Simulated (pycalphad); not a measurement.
Effect of Zn content in Cu-Zn

All values are pycalphad results on the COST 507 light-alloy database (1999) (1 atm), not direct measurements. No gas phase is included, though pure Zn would boil below 1022 °C. These are 1990s assessments: newer ones move some temperatures and phases. Amounts are mole fractions of atoms. Diffusion is slow at the low end, where real alloys seldom reach equilibrium.

```csv
alloy,liquidus (°C),first solid,solidus (°C),phases at 277 °C
Cu-15.3Zn (at.%),1022,FCC_A1,1004,FCC_A1 1.00
Cu-30.6Zn (at.%),942,FCC_A1,910,FCC_A1 1.00
Cu-45.9Zn (at.%),878,BCC_A2,871,BCC_B2 1.00
Cu-61.2Zn (at.%),833,CUZN_GAMMA,824,CUZN_GAMMA 1.00
Cu-91.8Zn (at.%),558,HCP_A3,421,"HCP_A3 0.57, HCP_ZN 0.43"
```

Database names, with the compositions (at.%) that they take in these runs: CUZN_GAMMA: Zn 61 Cu 39. FCC_A1 is fcc; BCC_A2 is bcc; BCC_B2 is ordered bcc (B2); HCP_A3 is hcp; HCP_ZN is hcp (Zn). In Cu-Zn the hcp model also describes the ε phase near CuZn₄.
